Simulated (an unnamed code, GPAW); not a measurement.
## butane-1,4-diamine between two Au chains: relaxation, then transmission at several levels

Aim: the conductance of butane-1,4-diamine between two Au chains after relaxation, and whether geometry, basis or functional moves it most.

Program: GPAW 26.7.0 and the unnamed code. Level of theory: unnamed-code plane waves; relaxation of the junction with the lead ends held, in the first sound run; inputs show where later runs differ. Results are calculated unless marked as measured.

Most raw output is cut from this account.

## (1) Set-up

The cell holds 30 atoms: 12 Au, 2 N, 12 H and 4 C. Its edges and angles: a = 9.235 Å, b = 9.000 Å, c = 38.373 Å, α = 90.0°, β = 90.0°, γ = 90.0°. Regions: left lead, 6 atoms (6 Au); channel, 18 atoms (2 N, 12 H and 4 C); right lead, 6 atoms (6 Au). Vacuum lies along a and b. The structure is stacked along c, and the current runs across the ab planes.

## (2) Relaxing the atoms

Transmission follows bond lengths closely, so the atoms between the held lead ends are relaxed first, from a slightly shaken start that lets symmetry break.

File input.yaml:

```yaml
crystal:
  lattice:
    - [9.2346279566, 0.0, 0.0]
    - [0.0, 9.0, 0.0]
    - [0.0, 0.0, 38.3728066889]
  atoms:
    - { symbol: Au, position: [0.5, 0.5, 0.0338781578] }
    - { symbol: Au, position: [0.5, 0.5, 0.1016344734] }
    - { symbol: Au, position: [0.5, 0.5, 0.169390789] }
    - { symbol: Au, position: [0.5, 0.5, 0.2371471046] }
    - { symbol: Au, position: [0.5051154453, 0.5024776113, 0.3041451575] }
    - { symbol: Au, position: [0.4993112734, 0.4990442336, 0.3745066834] }
    - { symbol: "N", position: [0.4148487651, 0.5045870169, 0.4212689718] }
    - { symbol: H, position: [0.3552558512, 0.5904088906, 0.4234970684] }
    - { symbol: H, position: [0.3535321002, 0.409949039, 0.4236994744] }
    - { symbol: H, position: [0.5928328369, 0.6021485788, 0.4487324171] }
    - { symbol: H, position: [0.591410357, 0.4013408721, 0.4476407092] }
    - { symbol: C, position: [0.5167352615, 0.5010293362, 0.4493098029] }
    - { symbol: C, position: [0.4427185444, 0.4947403505, 0.4848242414] }
    - { symbol: H, position: [0.3770135014, 0.5963276219, 0.4864012256] }
    - { symbol: H, position: [0.3735288302, 0.4014130731, 0.4862066659] }
    - { symbol: H, position: [0.6229080122, 0.3983323545, 0.5127888092] }
    - { symbol: H, position: [0.6303110544, 0.5986394648, 0.5144446313] }
    - { symbol: C, position: [0.5523563104, 0.4962157961, 0.5147781818] }
    - { symbol: C, position: [0.4781568824, 0.5012497917, 0.5505825791] }
    - { symbol: H, position: [0.4072756115, 0.4049188608, 0.5526106587] }
    - { symbol: H, position: [0.4105778737, 0.5995357209, 0.5528773985] }
    - { symbol: H, position: [0.6487819642, 0.4071751484, 0.5772326603] }
    - { symbol: H, position: [0.6499508947, 0.5888133116, 0.5787981564] }
    - { symbol: "N", position: [0.582623487, 0.4957213423, 0.5775989117] }
    - { symbol: Au, position: [0.4972406226, 0.4926976366, 0.6276571861] }
    - { symbol: Au, position: [0.4965441969, 0.5012919438, 0.6940214442] }
    - { symbol: Au, position: [0.5, 0.5, 0.7628528954] }
    - { symbol: Au, position: [0.5, 0.5, 0.830609211] }
    - { symbol: Au, position: [0.5, 0.5, 0.8983655266] }
    - { symbol: Au, position: [0.5, 0.5, 0.9661218422] }
kpoints:
  mp_grid: { grid: [1, 1, 2] }
hamiltonian:
  xc: pbe
scf:
  occupations: { method: fermi_dirac, width: 0.1 }
relax:
  f_tol: 0.03
  max_steps: 80
  constraints: [{ sites: [0, 1, 2, 3, 26, 27, 28, 29] }]
```

Command:

```bash
$ dft run input.yaml --threads 4 --pin off --max-ram 8192MiB --backend cpu --events-out ev --progress --plain --runs-dir out
```

Run time: 7.3 min. Hardware: 4 threads of Arm Neoverse N1, shared host; peak memory 4.7 GiB.

The steps of the relaxation:

| step | energy less that of the first step (eV) | largest force component (eV/Å) |
| --- | --- | --- |
| 1 | 0.0000 | 3.8971 |
| 2 | -0.8127 | 1.5068 |
| 3 | -1.1565 | 0.5624 |
| 4 | -1.4259 | 0.4404 |
| 5 | -1.5937 | 0.2559 |
| 6 | -1.6871 | 0.2023 |
| 7 | -1.7308 | 0.1633 |
| 8 | -1.7475 | 0.1476 |
| 9 | -1.7558 | 0.1352 |
| 10 | -1.7595 | 0.0759 |
| 11 | -1.7609 | 0.0293 |
| 12 | -1.7609 | 0.0293 |
| 13 | -1.7615 | 0.0333 |
| 14 | -1.7621 | 0.0263 |
| 15 | -1.7621 | 0.0263 |
| 16 | -1.7625 | 0.0219 |
| 17 | -1.7629 | 0.0129 |

The atoms that moved most (Å):

| atom | dx | dy | dz | length |
| --- | --- | --- | --- | --- |
| Au26 | -1.004 | 0.207 | 0.221 | 1.049 |
| Au5 | 1.005 | 0.067 | -0.152 | 1.019 |
| Au6 | 0.229 | 0.079 | -0.439 | 0.501 |
| Au25 | -0.173 | 0.182 | 0.359 | 0.438 |
| H22 | -0.230 | 0.034 | 0.190 | 0.301 |
| H9 | 0.184 | 0.056 | -0.216 | 0.290 |
| N24 | -0.184 | 0.091 | 0.185 | 0.276 |
| H8 | 0.168 | 0.070 | -0.207 | 0.276 |

Numbers from this step:

```
free energy         : -159741.2199 eV
smearing term TS    : 0.3605 eV
symmetry operations : 1
```

The relaxation lowered the energy of the cell by 1.76 eV.

## (3) Plane-wave reference (PBE)

Plane waves give the reference curve, free of the bias of atom-centred orbitals.

This step: unnamed-code plane waves; Landauer transmission by layers, zero bias (unnamed code).

File input.yaml:

```yaml
crystal:
  lattice:
    - [9.2346279566, 0.0, 0.0]
    - [0.0, 9.0, 0.0]
    - [0.0, 0.0, 38.3728066889]
  atoms:
    - { symbol: Au, position: [0.5, 0.5, 0.0338781578] }
    - { symbol: Au, position: [0.5, 0.5, 0.1016344734] }
    - { symbol: Au, position: [0.5, 0.5, 0.169390789] }
    - { symbol: Au, position: [0.5, 0.5, 0.2371471046] }
    - { symbol: Au, position: [0.6139492057, 0.5098958517, 0.3001837703] }
    - { symbol: Au, position: [0.5240992943, 0.5077727407, 0.3630751861] }
    - { symbol: "N", position: [0.4399894064, 0.5071953069, 0.4176620255] }
    - { symbol: H, position: [0.3734279874, 0.5981349727, 0.4180957772] }
    - { symbol: H, position: [0.3734903266, 0.4161842411, 0.4180590153] }
    - { symbol: H, position: [0.6064560686, 0.6041147982, 0.4469652127] }
    - { symbol: H, position: [0.6042944848, 0.4082534221, 0.4472866943] }
    - { symbol: C, position: [0.534884008, 0.5070515396, 0.4490220286] }
    - { symbol: C, position: [0.4519584386, 0.5090382872, 0.48387183] }
    - { symbol: H, position: [0.3826781879, 0.6087877839, 0.4848054488] }
    - { symbol: H, position: [0.3782712601, 0.4126818999, 0.4848126707] }
    - { symbol: H, position: [0.6191334512, 0.4058491208, 0.5154298639] }
    - { symbol: H, position: [0.626090943, 0.6018374812, 0.5150855628] }
    - { symbol: C, position: [0.551147317, 0.506532047, 0.5161903456] }
    - { symbol: C, position: [0.4681805441, 0.5107140377, 0.5510245156] }
    - { symbol: H, position: [0.3930826719, 0.4164419431, 0.552885159] }
    - { symbol: H, position: [0.4024638432, 0.6120827297, 0.5529077504] }
    - { symbol: H, position: [0.6238284885, 0.4109511798, 0.582190737] }
    - { symbol: H, position: [0.6344671398, 0.5925662279, 0.5819001437] }
    - { symbol: "N", position: [0.5627479246, 0.5058679631, 0.5824316376] }
    - { symbol: Au, position: [0.4784773448, 0.512892457, 0.6370056912] }
    - { symbol: Au, position: [0.3878440406, 0.5243152036, 0.6997867421] }
    - { symbol: Au, position: [0.5, 0.5, 0.7628528954] }
    - { symbol: Au, position: [0.5, 0.5, 0.830609211] }
    - { symbol: Au, position: [0.5, 0.5, 0.8983655266] }
    - { symbol: Au, position: [0.5, 0.5, 0.9661218422] }
kpoints:
  mp_grid: { grid: [1, 1, 2] }
hamiltonian:
  xc: pbe
scf:
  occupations: { method: fermi_dirac, width: 0.1 }
output:
  transmission:
    leads: [[0, 1]]
    e_range: [-2, 2]
    de: 0.025
    kmesh: [1, 1]
    reduced_basis: true
  write_potential: true
  write_density: true
  volumetric_format: npy
  elf: true
```

It took 5.2 min on 4 threads; peak memory 4.9 GiB; 15 min of CPU time.

Numbers from this step:

```yaml
free_energy: -159741.2198 eV
lead_level: 0 eV from the Fermi level
transmission_at_the_fermi_level_one_spin: 8.89e-4
open_channels_of_the_lead_at_the_fermi_level_one_spin: 1
step_of_the_potential_along_the_lead: 30.8 meV
offset_of_the_lead: 0 Å
filling_of_the_lead_less_its_bulk_value_in_size: 104.2 meV
conductance: 8.95e-4 G₀
```

One spin. Transmission, zone mean against energy, zero at the Fermi level:

energy (eV), transmission, zone mean and a bar:
```
   -2.000     0.0096 #########
   -1.900     0.0100 #########
   -1.800     0.0091 ########
   -1.700     0.0004 
   -1.600     0.0027 ##
   -1.575     0.0033 ###
   -1.500     0.0006 
   -1.425     0.0337 ##############################
   -1.400     0.0217 ###################
   -1.300     0.0008 #
   -1.200     0.0018 ##
   -1.125     0.0252 ######################
   -1.100     0.0128 ###########
   -1.000     0.0028 ##
   -0.900     0.0017 ##
   -0.800     0.0014 #
   -0.700     0.0012 #
   -0.600     0.0011 #
   -0.500     0.0011 #
   -0.400     0.0010 #
   -0.300     0.0011 #
   -0.200     0.0014 #
   -0.100     0.0010 #
    0.000     0.0009 #
    0.100     0.0009 #
    0.200     0.0009 #
    0.300     0.0009 #
    0.400     0.0009 #
    0.500     0.0010 #
    0.600     0.0011 #
    0.700     0.0012 #
    0.800     0.0014 #
    0.900     0.0016 #
    1.000     0.0019 ##
    1.100     0.0022 ##
    1.200     0.0027 ##
    1.300     0.0032 ###
    1.400     0.0037 ###
    1.500     0.0043 ####
    1.600     0.0046 ####
    1.625     0.0046 ####
    1.700     0.0043 ####
    1.800     0.0026 ##
    1.900     0.0000 
    2.000     0.0199 ##################
```

One spin. Open channels, zone mean against energy, zero at the Fermi level:

energy (eV), open channels, zone mean and a bar from the least value:
```
   -2.000       3.00 ############
   -1.900       3.00 ############
   -1.800       3.00 ############
   -1.700       3.00 ############
   -1.600       3.00 ############
   -1.500       3.00 ############
   -1.400       5.00 ########################
   -1.300       5.00 ########################
   -1.200       5.00 ########################
   -1.100       6.00 ##############################
   -1.000       6.00 ##############################
   -0.900       4.00 ##################
   -0.800       4.00 ##################
   -0.700       4.00 ##################
   -0.600       4.00 ##################
   -0.500       4.00 ##################
   -0.400       4.00 ##################
   -0.300       4.00 ##################
   -0.200       3.00 ############
   -0.100       1.00 
    0.000       1.00 
    0.100       1.00 
    0.200       1.00 
    0.300       1.00 
    0.400       1.00 
    0.500       1.00 
    0.600       1.00 
    0.700       1.00 
    0.800       1.00 
    0.900       1.00 
    1.000       1.00 
    1.100       1.00 
    1.200       1.00 
    1.300       1.00 
    1.400       1.00 
    1.500       1.00 
    1.600       1.00 
    1.700       1.00 
    1.800       1.00 
    1.900       1.00 
    2.000       1.00
```

Crystal 0, spin -, k parallel (0, 0); distinct values, listed up to 1.5 1/Å. Table of Im kz of the slowest decaying states by energy, zero at the Fermi level:

| energy (eV) | decay 1 (Å⁻¹) | decay 2 (Å⁻¹) | decay 3 (Å⁻¹) | decay 4 (Å⁻¹) |
| --- | --- | --- | --- | --- |
| -2.000 | 0.621 | 0.704 | 0.704 | 1.45 |
| -1.800 | 0.550 | 0.575 | 0.576 | 1.43 |
| -1.600 | 0.377 | 0.377 | 0.466 | 1.41 |
| -1.400 | 0.360 | 1.39 | 1.40 | 1.40 |
| -1.200 | 0.199 | 1.37 | 1.38 | 1.38 |
| -1.000 | 1.36 | 1.36 | 1.36 | 1.47 |
| -0.800 | 0.357 | 0.357 | 1.34 | 1.34 |
| -0.600 | 0.535 | 0.535 | 1.32 | 1.32 |
| -0.400 | 0.646 | 1.30 | 1.30 | 1.30 |
| -0.200 | 0.108 | 0.728 | 1.28 | 1.28 |
| 0.000 | 0.123 | 0.125 | 0.254 | 0.792 |
| 0.200 | 0.197 | 0.198 | 0.342 | 0.844 |
| 0.400 | 0.245 | 0.245 | 0.410 | 0.888 |
| 0.600 | 0.279 | 0.280 | 0.465 | 0.926 |
| 0.800 | 0.306 | 0.306 | 0.511 | 0.959 |
| 1.000 | 0.326 | 0.327 | 0.550 | 0.988 |
| 1.200 | 0.342 | 0.343 | 0.584 | 1.01 |
| 1.400 | 0.354 | 0.354 | 0.614 | 1.04 |
| 1.600 | 0.362 | 0.363 | 0.640 | 1.06 |
| 1.800 | 0.367 | 0.367 | 0.663 | 1.05 |
| 2.000 | 0.369 | 0.369 | 0.683 | 1.02 |

Crystal 0, spin -, k parallel (0, 0). Table of Re kz of states that move upwards by energy, zero at the Fermi level:

| energy (eV) | channel 1 (Å⁻¹) | channel 2 (Å⁻¹) | channel 3 (Å⁻¹) | channel 4 (Å⁻¹) | channel 5 (Å⁻¹) | channel 6 (Å⁻¹) |
| --- | --- | --- | --- | --- | --- | --- |
| -2.000 | -0.692 | -0.691 | 0.643 | - | - | - |
| -1.800 | -0.628 | -0.627 | 0.671 | - | - | - |
| -1.600 | -0.568 | -0.567 | 0.700 | - | - | - |
| -1.400 | -0.510 | -0.509 | 0.290 | 0.290 | 0.732 | - |
| -1.200 | -0.453 | -0.452 | 0.616 | 0.616 | 0.766 | - |
| -1.000 | -0.396 | -0.396 | 0.228 | 0.806 | 0.937 | 0.937 |
| -0.800 | -0.338 | -0.337 | 0.379 | 0.854 | - | - |
| -0.600 | -0.276 | -0.275 | 0.482 | 0.917 | - | - |
| -0.400 | -0.205 | -0.204 | 0.562 | 1.01 | - | - |
| -0.200 | -0.108 | -0.106 | 0.624 | - | - | - |
| 0.000 | 0.674 | - | - | - | - | - |
| 0.200 | 0.715 | - | - | - | - | - |
| 0.400 | 0.749 | - | - | - | - | - |
| 0.600 | 0.778 | - | - | - | - | - |
| 0.800 | 0.805 | - | - | - | - | - |
| 1.000 | 0.829 | - | - | - | - | - |
| 1.200 | 0.851 | - | - | - | - | - |
| 1.400 | 0.873 | - | - | - | - | - |
| 1.600 | 0.893 | - | - | - | - | - |
| 1.800 | 0.913 | - | - | - | - | - |
| 2.000 | 0.932 | - | - | - | - | - |

The electrostatic potential energy of an electron (with the applied field's), less the Fermi level, planar mean oscillates, so the rows of the table below give means over windows of 1 Å about each position, cut where the curve ends. Its first 14 maxima inside the range that stand out by 2 % of the span (Å: eV): 2.6: 6.04, 5.3: 5.97, 7.8: 5.86, 10.2: 5.35, 12.6: 4.88, 14.9: 3.66, 16.6: 2.31, 17.9: 2.39, 19.2: 2.18, 20.5: 2.39, 21.7: 2.32, 23.4: 3.66, 25.7: 4.87, 28.1: 5.34. Its first 14 minima: 1.3: 4.46, 4.0: 4.43, 6.5: 4.38, 9.1: 4.10, 11.5: 3.69, 14.1: 2.80, 16.1: 1.65, 17.2: 1.30, 18.6: 1.21, 19.8: 1.21, 21.2: 1.30, 22.3: 1.65, 24.3: 2.80, 26.9: 3.68.

Table of electrostatic potential energy of an electron (with the applied field's), less the Fermi level, planar mean by z; means over each step:

| z (Å) | electrostatic potential energy of an electron (with the applied field's), less the Fermi level, planar mean (eV) |
| --- | --- |
| 0 | 5.89 |
| 1 | 4.80 |
| 2 | 5.34 |
| 3 | 5.60 |
| 4 | 4.61 |
| 5 | 5.75 |
| 6 | 4.97 |
| 7 | 4.94 |
| 8 | 5.62 |
| 9 | 4.30 |
| 10 | 5.03 |
| 11 | 4.36 |
| 12 | 4.13 |
| 13 | 4.41 |
| 14 | 2.97 |
| 15 | 3.48 |
| 16 | 2.13 |
| 17 | 1.78 |
| 18 | 2.03 |
| 19 | 1.76 |
| 20 | 1.73 |
| 21 | 1.77 |
| 22 | 2.00 |
| 23 | 3.15 |
| 24 | 3.09 |
| 25 | 3.75 |
| 26 | 4.53 |
| 27 | 3.91 |
| 28 | 5.13 |
| 29 | 4.35 |
| 30 | 5.12 |
| 31 | 5.44 |
| 32 | 4.58 |
| 33 | 5.77 |
| 34 | 4.96 |
| 35 | 5.07 |
| 36 | 5.79 |
| 37 | 4.64 |
| 38 | 5.51 |

The valence density, planar mean oscillates, so the rows of the table below give means over windows of 1 Å about each position, cut where the curve ends. Its first 14 maxima inside the range that stand out by 2 % of the span (Å: e/Å³): 1.3: 0.206, 3.8: 0.204, 6.5: 0.206, 9.1: 0.207, 11.5: 0.207, 13.9: 0.207, 16.1: 0.0830, 17.2: 0.0685, 18.6: 0.0689, 19.8: 0.0689, 21.2: 0.0685, 22.3: 0.0830, 24.4: 0.207, 26.9: 0.207. Its first 14 minima: 2.6: 0.0149, 5.3: 0.0148, 7.8: 0.0152, 10.4: 0.0183, 12.8: 0.0206, 15.1: 0.0189, 16.6: 0.0514, 17.9: 0.0399, 19.2: 0.0491, 20.5: 0.0399, 21.7: 0.0512, 23.3: 0.0189, 25.6: 0.0208, 28.0: 0.0183.

Table of valence density, planar mean by z; means over each step:

| z (Å) | valence density, planar mean (e/Å³) |
| --- | --- |
| 0 | 0.0222 |
| 1 | 0.142 |
| 2 | 0.0738 |
| 3 | 0.0453 |
| 4 | 0.162 |
| 5 | 0.0276 |
| 6 | 0.109 |
| 7 | 0.109 |
| 8 | 0.0278 |
| 9 | 0.163 |
| 10 | 0.0468 |
| 11 | 0.107 |
| 12 | 0.114 |
| 13 | 0.0442 |
| 14 | 0.166 |
| 15 | 0.0333 |
| 16 | 0.0671 |
| 17 | 0.0595 |
| 18 | 0.0486 |
| 19 | 0.0577 |
| 20 | 0.0561 |
| 21 | 0.0563 |
| 22 | 0.0659 |
| 23 | 0.0363 |
| 24 | 0.120 |
| 25 | 0.101 |
| 26 | 0.0541 |
| 27 | 0.160 |
| 28 | 0.0301 |
| 29 | 0.147 |
| 30 | 0.0695 |
| 31 | 0.0488 |
| 32 | 0.161 |
| 33 | 0.0261 |
| 34 | 0.114 |
| 35 | 0.104 |
| 36 | 0.0292 |
| 37 | 0.164 |
| 38 | 0.0514 |

Electrostatic potential energy in the ca plane at fractional y = 0.506, with atoms of Au and N and C within 0.2 Å of it. With pseudopotentials it is smooth inside the atoms' cores, unlike the true potential.

Values in eV, 13 rows by 16 columns, each cell a mean:
```
  2   2   2   2   1   1   0   0   0   0   0   0   0   0   1   1
  2   2   2   2   2   1   1   0   0   0   0   0   0   0   0   1
  2   1   1   2   2   1   1   0   0  -1  -1  -1  -1  -1   0   1
  2  -4 -16  -2   1   1   1   0  -1  -1  -1  -1  -2  -2   0   1
 -1 -21 -50 -14  -8  -4   0  -3  -5  -2  -9  -4  -6 -14  -1   0
-28 -18 -46 -14 -44 -31  -2 -21 -33  -7 -44 -20 -23 -44 -11 -26
-42  -4  -7  -5 -45 -33 -22 -33 -31 -40 -27 -32 -36 -16 -27 -51
-18   1   2   1 -11  -8 -31 -26  -8 -39  -7 -17 -21  -1 -15 -38
  1   2   2   2   1   0  -5  -4  -2  -4  -2  -2  -2   0   0  -2
  2   2   2   2   1   0  -1  -1  -1  -1  -1  -1   0   0   1   1
  2   2   2   2   1   0   0  -1  -1  -1   0   0   0   0   1   2
  2   2   2   2   1   1   0   0   0   0   0   0   0   0   1   1
  2   2   2   2   1   1   0   0   0   0   0   0   0   0   1   1
```
Columns run along c (16.0 Å, from fractional 0.24 to 0.66 of the cell; values clipped at the 3rd and 97th percentile), rows up along a (9.2 Å). Atoms in or near the plane, at fractional coordinates: Au at (0.30, 0.61), Au at (0.36, 0.52), N at (0.42, 0.44), C at (0.45, 0.53), C at (0.48, 0.45), C at (0.52, 0.55), C at (0.55, 0.47), N at (0.58, 0.56), Au at (0.64, 0.48).

ELF in the ca plane at fractional y = 0.506, with atoms of Au and N and C within 0.2 Å of it. It is the smooth field of the valence electrons, not physical close to the nuclei.

Ten even steps from '0' (0.00) to '9' (0.92), each cell a mean:
```
00000000000000000000000000000000000000000000
00000000000000000000000000000000000000000000
00000000000000000000000000000000000000000000
00000000000000000000000000000000000000000000
00000000000000000000000000000000000000000000
11100000000000000000000000000000000000000000
22100001110000121000122100001110000000011111
33210013321001354200245410012221000000122221
44310025652002576310377641123321100000123332
54310136654114545532574573234432111111134543
65224454236557513875872684255542222221235664
74268886269869957984797982367643333332246775
53388488689527867841466642467643345543246765
42385266346425533455541112466533356653234554
31256674114676300367630013445433357764223443
20125653002565200145420012333322356653122332
10002331001232100012200002222222235542111221
00000110000111000000000001111111233432100110
00000000000000000000000000100001123321000000
00000000000000000000000000000000112211000000
00000000000000000000000000000000011100000000
00000000000000000000000000000000000000000000
00000000000000000000000000000000000000000000
00000000000000000000000000000000000000000000
```
Columns run along c (16.0 Å, from fractional 0.37 to 0.79 of the cell), rows up along a (9.2 Å). Atoms in or near the plane, at fractional coordinates: N at (0.42, 0.44), C at (0.45, 0.53), C at (0.48, 0.45), C at (0.52, 0.55), C at (0.55, 0.47), N at (0.58, 0.56), Au at (0.64, 0.48), Au at (0.70, 0.39), Au at (0.76, 0.50).

Valence density in the ca plane at fractional y = 0.506, with atoms of Au and N and C within 0.2 Å of it. It is the smooth field of the valence electrons, not physical close to the nuclei.

Ten steps, logarithmic in the rise over the least value, from '0' (0 e/Å³) to '9' (13 e/Å³), each cell a mean:
```
00000000000000000000000000000000000000000000
00000000000000000000000000000000000000000000
00000000000000000000000000000000000000000000
00000000000000000000000000000000000000000000
00000000000000000000000000000000000000000000
00000000000000000000000000000000000000000000
00000000000000000000000000000000000000000000
00001110001121000122210000000000000000000000
00013321012343211245421111100000000012221111
11134542123554322466642234311000000135653223
22345554334555444567643577631111111258885335
45555555555555555566544799852223322379996336
57665455555444555543324799853356643368986336
57753234554322455421113688743579874346764224
45642123443111234310012455433589974223432112
23321011222100112100001122212578863111111000
01110000110000000000000000011356642100000000
00000000000000000000000000000122211000000000
00000000000000000000000000000001100000000000
00000000000000000000000000000000000000000000
00000000000000000000000000000000000000000000
00000000000000000000000000000000000000000000
00000000000000000000000000000000000000000000
00000000000000000000000000000000000000000000
```
Columns run along c (16.0 Å, from fractional 0.40 to 0.82 of the cell), rows up along a (9.2 Å). Atoms in or near the plane, at fractional coordinates: N at (0.42, 0.44), C at (0.45, 0.53), C at (0.48, 0.45), C at (0.52, 0.55), C at (0.55, 0.47), N at (0.58, 0.56), Au at (0.64, 0.48), Au at (0.70, 0.39), Au at (0.76, 0.50).

The largest of the program's own error estimates on the conductance is 14 %. T at the Fermi level is 8.9e-4; the potential still steps by 30.8 meV from one lead period to the next, more than the program accepts for a lead, so the cell is too short for a firm reference, and the program's own error estimates apply.

(Part 1 of 2 ends here.)

[Logs are printed without paths, hosts, clocks, repeated set-up lines and the standing remarks that a program may print on its own settings, such as how far it seeks lower states.]

[Hosts, paths, dates, database ids (printed as entryN), source tags and the programs' standing remarks are cut or masked in the printed files.]
